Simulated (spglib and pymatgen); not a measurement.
Space group Cmcm (No. 63); a = 4.459 Å, b = 11.306 Å, c = 4.179 Å, α = β = γ = 90.00°

```json
[
 {"atom": "Ce", "site": "4c", "symmetry": "m2m", "x": "0.0000", "y": "0.1434", "z": "0.2500"},
 {"atom": "Ga", "site": "4c", "symmetry": "m2m", "x": "0.0000", "y": "0.4326", "z": "0.2500"}
]
```

Task: Expand the sites to the full conventional cell.

Result: 8 atoms, in fractional coordinates:

```csv
atom,x,y,z
Ce,0.0000,0.1434,0.2500
Ce,0.0000,0.8566,0.7500
Ce,0.5000,0.3566,0.7500
Ce,0.5000,0.6434,0.2500
Ga,0.0000,0.4326,0.2500
Ga,0.0000,0.5674,0.7500
Ga,0.5000,0.0674,0.7500
Ga,0.5000,0.9326,0.2500
```

The structure is the DFT-relaxed one (GGA, GGA+U or r2SCAN) of Materials Project entry mp-1018276. Analysis: spglib and pymatgen, 0.01 Å.
